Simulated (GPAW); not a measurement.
Input and output of a relaxation of cell and atoms for NiO (Fm-3m, 4 atoms in the cell) (GPAW).

Method of the run: PBEsol, GPAW PAW datasets PBEsol (made by gpaw-setup) (plane waves; GPAW).

The change in words: atoms on their sites; ecut: 900 eV → 630 eV; convergence.density: default → 1e-05 e/electron; optimizer: default → BFGS; fmax: default → 0.03 eV/Å. Reference geometry:
```
CELL_PARAMETERS angstrom
      4.15910     2.07955     2.07955
      2.07955     4.15910     2.07955
      2.07955     2.07955     4.15910
ATOMIC_POSITIONS crystal
  Ni 0.00347 0.00347 0.00347
  Ni 0.50000 0.50000 0.50000
  O  0.25000 0.25000 0.25000
  O  0.75000 0.75000 0.75000
```
Moments meant for the start (each program seeds them in its own way; μB, in the order of the atoms Ni Ni O O): 2.0 -2.0 0.0 0.0.

Reference input (self-consistent single point, DFT PBEsol, plane waves, GPAW PAW datasets PBEsol (made by gpaw-setup)): spinpol = true; mode = pw; ecut = 900 eV; xc = PBEsol; kpts = 4 4 4; mesh shift (steps) = 0 0 0; occupations.name = fermi-dirac; occupations.width = 0.01 eV; nbands = -8; convergence.forces = 0.001 eV/Å; convergence.bands = -6; symmetry.symmorphic = false. This run's input differs from it in these lines:

```diff
@@ -1,2 +1,4 @@
 from ase import Atoms
+from ase.filters import FrechetCellFilter
+from ase.optimize import BFGS
 from ase.units import GPa
@@ -8,3 +10,3 @@
                     [2.079550, 2.079550, 4.159100]],
-              scaled_positions=[[0.003470, 0.003470, 0.003470],
+              scaled_positions=[[0.000000, 0.000000, 0.000000],
                                 [0.500000, 0.500000, 0.500000],
@@ -17,3 +19,3 @@
 calc = GPAW(spinpol=True,
-            mode={'name': 'pw', 'ecut': 900},
+            mode={'name': 'pw', 'ecut': 630},
             xc='PBEsol',
@@ -22,3 +24,3 @@
             nbands=-8,
-            convergence={'forces': 0.001, 'bands': -6},
+            convergence={'forces': 0.001, 'density': 1e-05, 'bands': -6},
             symmetry={'symmorphic': False, 'tolerance': 0.0005},
@@ -27,2 +29,10 @@
 atoms.calc = calc
+
+target = FrechetCellFilter(atoms)
+
+opt = BFGS(target, logfile='-')
+converged = opt.run(fmax=0.03, steps=40)
+print('Relaxation converged:', converged)
+print('Cell:', atoms.cell.cellpar().round(4))
+print(atoms.get_scaled_positions().round(5))
```

Output (repeated stretches shortened):

```
Input parameters:
  convergence: {bands: -6,
                density: 1e-05,
                forces: 0.001}
  kpts: {gamma: True,
         size: (4, 4, 4)}
  maxiter: 100
  mode: {ecut: 630,
         name: pw}
  nbands: -8
  occupations: {name: fermi-dirac,
                width: 0.01}
  spinpol: True
  symmetry: {symmorphic: False,
             tolerance: 0.0005}
  xc: PBEsol

species:
   [... lines left out ...]
   0:     0.00000000    0.00000000    0.00000000          1/64
   1:     0.25000000    0.00000000   -0.25000000          6/64
   2:     0.25000000    0.00000000    0.00000000          6/64
   [... 7 lines left out ...]
          ...
  12:     0.50000000    0.50000000    0.50000000          1/64

Wave functions: Plane wave expansion
  Cutoff energy: 630.000 eV
  Number of coefficients (min, max): 1264, 1303
  Pulay-stress correction: 0.000000 eV/Ang^3 (de/decut=0.000000)

Occupation numbers: Fermi-Dirac:
  width: 0.0100  # eV

Eigensolver

Densities:
  Coarse grid: 30*30*30 grid
  Fine grid: 60*60*60 grid
  Total Charge: 0.000000

Density mixing:
  Method: difference
  Backend: pulay
  Linear mixing parameter: 0.05
  old densities: 5
  Damping of long wavelength oscillations: 50

Hamiltonian:
  XC and Coulomb potentials evaluated on a 60*60*60 grid
  External potential:
    NoExternalPotential

XC parameters: PBEsol with 2 nearest neighbor stencil

Number of atoms: 4
Number of atomic orbitals: 32
Number of bands in calculation: 30
Number of valence electrons: 44
Bands to converge: 24

Density initialized from atomic densities
  30 bands from LCAO basis set

Atomic positions and initial magnetic moments

Positions:
   0 Ni     0.000000    0.000000    0.000000    ( 0.0000,  0.0000,  2.0000)
   1 Ni     4.159100    4.159100    4.159100    ( 0.0000,  0.0000, -2.0000)
   2 O      2.079550    2.079550    2.079550    ( 0.0000,  0.0000,  0.0000)
   3 O      6.238650    6.238650    6.238650    ( 0.0000,  0.0000,  0.0000)

Unit cell:
           periodic     x           y           z      points  spacing
  1. axis:    yes    4.159100    2.079550    2.079550    30     0.0836
  2. axis:    yes    2.079550    4.159100    2.079550    30     0.0836
  3. axis:    yes    2.079550    2.079550    4.159100    30     0.0836

  Lengths:   5.093836   5.093836   5.093836
  Angles:   33.557310  33.557310  33.557310

Effective grid spacing dv^(1/3) = 0.1100

site-packages/gpaw/matrix.py:250: LinAlgWarning: An ill-conditioned matrix detected: slice 0 has rcond = 0.0.
Traceback (most recent call last):
   [... frames left out ...]
AssertionError: nan
```

The program stopped with an error.  The full log also holds: “site-packages/gpaw/matrix.py:250: LinAlgWarning: An ill-conditioned matrix detected: slice 0 has rcond = 0.0.”.

The starting cell has typed, rounded lattice constants, without a prior relaxation at this level. Its lattice was rescaled by up to half a per cent.
